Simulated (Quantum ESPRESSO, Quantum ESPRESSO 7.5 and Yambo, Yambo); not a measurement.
# SiSnHF (chair-type functionalised monolayer): G0W0 with Yambo, start to end

Wanted: ground state, empty states, screening and self-energy for SiSnHF (chair-type functionalised monolayer).

Method: PBE and many-body steps on it, plane waves, in Quantum ESPRESSO 7.5 and Yambo 5.3.0.

This is a report of a sequence of runs, with most program output left out.

**1. The starting structure**

The cell holds 4 atoms: 1 Si, 1 Sn, 1 H and 1 F. Its edges and angles: a = 4.397 Å, b = 4.397 Å, c = 17.000 Å, α = 90.0°, β = 90.0°, γ = 120.0°. Vacuum lies along c.

The structure was relaxed with PBE. The runs that relaxed it are not among those shown.

**2. Ground state**

This step: Quantum ESPRESSO 7.5; DFT, PBE, plane waves, norm-conserving pseudopotentials.

The ground-state density comes first.

File pw.in:

```
&control
  calculation = 'scf'
  prefix = 'x'
  outdir = 'o'
  pseudo_dir = 'pseudo'
/
&system
  ibrav = 0
  nat = 4
  ntyp = 4
  ecutwfc = 84.0
  nbnd = 23
  force_symmorphic = .true.
/
&electrons
  conv_thr = 1e-10
  electron_maxstep = 80
  mixing_beta = 0.5
/
ATOMIC_SPECIES
  Si 28.085 Si.upf
  Sn 118.71 Sn.upf
  H 1.008 H.upf
  F 18.998 F.upf
CELL_PARAMETERS angstrom
  4.3969445804 -0.0000000001 0.0000000000
  -2.1984722901 3.8078657057 0.0000000000
  0.0000000000 0.0000000000 17.0000000000
ATOMIC_POSITIONS crystal
  Si 0.3333333333 0.6666666667 0.5318247529
  Sn 0.6666666667 0.3333333333 0.4926098921
  H 0.3333333333 0.6666666667 0.6205010181
  F 0.6666666667 0.3333333333 0.3777231605
K_POINTS automatic
  9 9 1 0 0 0
```

Started as:

```bash
OMP_NUM_THREADS=1 mpirun -n 4 pw.x -nk 4 -in pw.in > pw.out
```

The job ended after 20 s (4 MPI ranks of Intel Xeon 6975P-C (Granite Rapids), shared host; peak memory 0.93 GiB).

Numbers from this step:

```
total energy               : -6831.1294 eV
gap                        : 0.8481 eV
k of the valence top       : 0, 0, 0
k of the conduction bottom : 0, 0, 0
least direct gap           : 0.8481 eV
```

The gap is direct, at Γ.

**3. Bands along the symmetry lines**

Levels along a band path, at the cheap level, show where the edges lie and whether the meshes to come will hold them.

pw.in: that of step 2 with these lines changed.

```diff
@@ -1,3 +1,3 @@
 &control
-  calculation = 'scf'
+  calculation = 'bands'
   prefix = 'x'
@@ -15,5 +15,6 @@
 &electrons
-  conv_thr = 1e-10
+  conv_thr = 1e-9
   electron_maxstep = 80
-  mixing_beta = 0.5
+  diago_full_acc = .true.
+  diago_thr_init = 5e-6
 /
@@ -33,3 +34,28 @@
   F 0.6666666667 0.3333333333 0.3777231605
-K_POINTS automatic
-  9 9 1 0 0 0
+K_POINTS crystal
+  25
+  0.00000000 0.00000000 0.00000000 1
+  0.06250000 0.00000000 0.00000000 1
+  0.12500000 0.00000000 0.00000000 1
+  0.18750000 0.00000000 0.00000000 1
+  0.25000000 0.00000000 0.00000000 1
+  0.31250000 0.00000000 0.00000000 1
+  0.37500000 0.00000000 0.00000000 1
+  0.43750000 0.00000000 0.00000000 1
+  0.50000000 0.00000000 0.00000000 1
+  0.47916667 0.04166667 0.00000000 1
+  0.45833333 0.08333333 0.00000000 1
+  0.43750000 0.12500000 0.00000000 1
+  0.41666666 0.16666666 0.00000000 1
+  0.39583333 0.20833333 0.00000000 1
+  0.37500000 0.25000000 0.00000000 1
+  0.35416666 0.29166666 0.00000000 1
+  0.33333333 0.33333333 0.00000000 1
+  0.29166666 0.29166666 0.00000000 1
+  0.25000000 0.25000000 0.00000000 1
+  0.20833333 0.20833333 0.00000000 1
+  0.16666666 0.16666666 0.00000000 1
+  0.12500000 0.12500000 0.00000000 1
+  0.08333333 0.08333333 0.00000000 1
+  0.04166667 0.04166667 0.00000000 1
+  0.00000000 0.00000000 0.00000000 1
```

Wall time 11 s (4 MPI ranks); peak memory 0.72 GiB; 42 s of CPU time.

Numbers from this step:

```yaml
gap: 0.8481 eV
k_of_the_valence_top: 0, 0, 0
k_of_the_conduction_bottom: 0, 0, 0
least_direct_gap: 0.8481 eV
```

The gap is 0.848 eV, as in the run before at this level.

The electronic bands at the labelled points (eV, zero at the top of the highest filled band):

```
  point  band 14  band 15  band 16  band 17  band 18  band 19  band 20  band 21
      Γ    -2.80    -2.80     0.00     0.00     0.85     3.24     3.75     3.75
halfway    -3.07    -2.87    -2.03    -0.66     2.11     3.39     4.71     5.29
      M    -3.25    -2.94    -2.32    -1.09     1.83     3.27     5.15     6.69
halfway    -3.29    -3.09    -2.29    -1.70     3.11     3.47     5.20     5.69
      K    -3.38    -3.28    -2.26    -2.05     3.49     4.99     5.14     5.38
halfway    -3.21    -2.91    -2.11    -1.12     3.06     3.41     4.11     5.08
      Γ    -2.80    -2.80     0.00     0.00     0.85     3.24     3.75     3.75
```

**4. Empty states on the mesh, 6×6×1 mesh, 395 bands**

The sums over transitions need many empty states on a uniform mesh; this step solves for them.

File pw.in:

```
&control
  calculation = 'nscf'
  prefix = 'x'
  outdir = 'o'
  pseudo_dir = 'pseudo'
/
&system
  ibrav = 0
  nat = 4
  ntyp = 4
  ecutwfc = 84.0
  nbnd = 395
  force_symmorphic = .true.
/
&electrons
  conv_thr = 1e-9
  electron_maxstep = 80
  diago_full_acc = .true.
  diago_thr_init = 5e-6
/
ATOMIC_SPECIES
  Si 28.085 Si.upf
  Sn 118.71 Sn.upf
  H 1.008 H.upf
  F 18.998 F.upf
CELL_PARAMETERS angstrom
  4.3969445804 -0.0000000001 0.0000000000
  -2.1984722901 3.8078657057 0.0000000000
  0.0000000000 0.0000000000 17.0000000000
ATOMIC_POSITIONS crystal
  Si 0.3333333333 0.6666666667 0.5318247529
  Sn 0.6666666667 0.3333333333 0.4926098921
  H 0.3333333333 0.6666666667 0.6205010181
  F 0.6666666667 0.3333333333 0.3777231605
K_POINTS automatic
  6 6 1 0 0 0
```

Run time: 2.3 min. Hardware: 4 MPI ranks; peak memory 3.6 GiB.

This step gave:

```
gap                                                           : 0.8481 eV
k of the valence top                                          : 0, 0, 0
k of the conduction bottom                                    : 0, 0, 0
least direct gap                                              : 0.8481 eV
k points computed                                             : 7
lowest point of the top converged band, above the valence top : 71.4886 eV
```

On this mesh the gap is 0.848 eV.

**5. Conversion and set-up**

This step: Yambo 5.3.0; conversion and set-up on PBE, plane waves, norm-conserving pseudopotentials.

The states are converted to the many-body program's format and the q mesh is built.

Started as:

```bash
(cd o/x.save; p2y > p2y.log; mv SAVE ../..); yambo > setup.log
```

**6. Screening and self-energy, 6×6×1 mesh, 192 bands, screening to 108.8 eV**

G0W0 replaces the xc potential by the self-energy, built once from these orbitals. Only a window of levels is corrected, while the sums run over the empty bands that the input names.

This step: G0W0 on PBE, plane waves, norm-conserving pseudopotentials.

File gw2.in:

```
HF_and_locXC
gw0
dyson
ppa
em1d
rim_cut
rim_w
RandQpts= 3000000
RandGvec= 100 RL
CUTGeo= "slab z"
RandGvecW= 9 RL
EXXRLvcs= 84 Ry
VXCRLvcs= 336 Ry
Chimod= "HARTREE"
% BndsRnXp
 1 | 192 |
%
NGsBlkXp= 8 Ry
% LongDrXp
 1 | 1 | 0 |
%
% GbndRnge
 1 | 192 |
%
DysSolver= "n"
ExtendOut
PPAPntXp= 27.21138 eV
% QPkrange
 1 | 1 | 16 | 19 |
%
```

Started as:

```bash
OMP_NUM_THREADS=1 mpirun -n 4 yambo -F gw2.in -J gw2 -C gw2 > gw2.log
```

Numbers from this step:

| Quantity | Value |
| --- | --- |
| G0W0 gap on the points computed | 1.939 eV |
| starting gap on the mesh | 0.8481 eV |
| k of the valence top | 0, 0, 0 |
| k of the conduction bottom | 0, 0, 0 |
| least direct G0W0 gap on the computed points | 1.939 eV |
| Z at the valence top | 0.7072 |
| Z at the conduction bottom | 0.7112 |

The gap on the mesh goes from 0.85 eV to 1.94 eV, a correction of +1.09 eV.

Limits: finite bands, cutoff and mesh; no spin-orbit coupling. v1 is the top filled band, c1 the lowest empty one. Levels before and after the correction, in eV, zero at the valence-band top of each column:

```
           conduction bottom  valence top
Kohn-Sham               0.85         0.00
     G0W0               1.94         0.00
```

```
             level  energy (eV)
Kohn-Sham  Γ v2-v1        0.000
Kohn-Sham     Γ c1        0.848
Kohn-Sham     Γ c2        3.243
     G0W0  Γ v2-v1        0.000
     G0W0     Γ c1        1.939
     G0W0     Γ c2        4.650
```

**7. Where the time went**

Times are wall times on the hardware named with each run, good to a factor of about two.

```
                          step     time  memory (GiB)
                  ground state     20 s          0.93
bands along the symmetry lines     11 s          0.72
      empty states on the mesh  2.3 min           3.6
```

**8. Summary of results**

```
PBE gap              : 0.85 eV, direct
G0W0 gap on the mesh : 1.94 eV
GW settings          : 6×6×1 mesh, 192 bands, screening to 108.8 eV, Godby-Needs plasmon pole
known limits         : not at the basis limit; no spin-orbit coupling
```

What this shows: G0W0 moves the gap on the mesh from 0.85 eV to 1.94 eV (+1.09 eV), with Z of 0.71 and 0.71 at the edges. Only 1 of the mesh's irreducible points was corrected, so a valley elsewhere could overtake. The dearest step here is «screening and self-energy». Bands and cutoff are finite, so the gap is not at the basis limit. The miss can reach some tenths of an eV and take either sign; the mesh is an error of its own. In the G0W0 run levels were corrected at 1 k point alone, so a gap called «on the mesh» is the least over those, and an edge elsewhere would be missed. The many-body steps are scalar-relativistic: spin-orbit coupling is not in them.

[Paths, hosts, dates, memory and timing lines, banners, echoed tables and standing remarks are left out of the program output.]

[Logs are printed without paths, hosts, clocks, repeated set-up lines and the standing remarks that a program may print on its own settings, such as how far it seeks lower states.]

[Runs of the session that timed out or met a known fault of the program may be left out.]

[Hosts, paths, dates, database ids (printed as entryN), source tags and the programs' standing remarks are cut or masked in the printed files.]
